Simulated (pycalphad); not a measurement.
An equivalent pycalphad script:

```python
from pycalphad import Database, equilibrium, calculate, variables as v
import numpy as np
db = Database('COST507.tdb')
comps = ['W', 'AL', 'VA']
phases = ['AL12W', 'AL2W', 'AL4W', 'AL5W', 'AL77W23', 'AL7W3', 'BCC_A2', 'FCC_A1', 'LIQUID']
eq = equilibrium(db, comps, phases, {v.X('AL'): 0.2213, v.T: np.arange(3050, 499, -50), v.P: 101325, v.N: 1}, output=['HM', 'SM'])
```

Source of the numbers: pycalphad with the COST 507 light-alloy database (1999); pressure 1 atm. No gas phase is included, though pure Al would boil below 3050 K. The data set is of 1999 and partly superseded. Phase fractions are per mole of atoms. Diffusion is slow at the low end, where real alloys seldom reach equilibrium.

Results at three of the temperatures:

```
T = 2150.00 K, P = 101325 Pa, N = 1 mol of atoms
G = -136800 J/mol, H = 54905 J/mol, S = 89.17 J/(mol K)  (SER reference)
chemical potentials (J/mol): W -134014, Al -146604
phase             fraction       x(W)      x(Al)
BCC_A2              0.7811     0.9216     0.0784
LIQUID              0.2189     0.2688     0.7312
```

```
T = 1350.00 K, P = 101325 Pa, N = 1 mol of atoms
G = -71609 J/mol, H = 26382 J/mol, S = 72.59 J/(mol K)  (SER reference)
chemical potentials (J/mol): W -70268, Al -76328
phase             fraction       x(W)      x(Al)
BCC_A2              0.8546     0.8771     0.1229
AL4W                0.1454     0.2000     0.8000
```

```
T = 500.00 K, P = 101325 Pa, N = 1 mol of atoms
G = -20211 J/mol, H = 2009 J/mol, S = 44.44 J/(mol K)  (SER reference)
chemical potentials (J/mol): W -17795, Al -28715
phase             fraction       x(W)      x(Al)
BCC_A2              0.7451     0.9767     0.0233
AL4W                0.2549     0.2000     0.8000
```

Changes of the phase set, refined by bisection:

```json
[
 {"T (K)": "1925.6", "phases above": "bcc + liquid", "phases below": "AL2W + bcc"},
 {"T (K)": "1602.6", "phases above": "AL2W + bcc", "phases below": "AL7W3 + bcc"},
 {"T (K)": "1580.0", "phases above": "AL7W3 + bcc", "phases below": "AL77W23 + bcc"},
 {"T (K)": "1571.0", "phases above": "AL77W23 + bcc", "phases below": "AL4W + bcc"}
]
```

Database names, with the compositions (at.%) that they take in these runs: AL2W: Al 67 W 33; AL7W3: Al 70 W 30; AL4W: Al 80 W 20. BCC_A2 is bcc.
